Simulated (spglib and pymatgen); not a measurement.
**CdTe structure problem**

```
CdTe
1.0
    2.36054    -4.03615     0.00000
    2.36054     4.03615     0.00000
    0.00000     0.00000     7.63690
Cd Te
2 2
Direct
  0.15153   0.84847   0.00017
  0.84847   0.15153   0.50017
  0.81781   0.18219   0.12483
  0.18219   0.81781   0.62483
```

Task: Compute the reciprocal basis b1, b2, b3 (a_i·b_j = 2π δ_ij).

Result: rows in 1/Å:
```
 1.3309  -0.7784   0.0000
 1.3309   0.7784   0.0000
 0.0000   0.0000   0.8227
```

Zone volume 1.705 Å⁻³.

Task: Reduce the Γ-centred 8×8×6 Monkhorst–Pack mesh by symmetry and time reversal: how many points are left?

Result: 84 of 384.

Structure: Materials Project mp-685146, relaxed with DFT. Analysis: spglib and pymatgen, 0.01 Å.
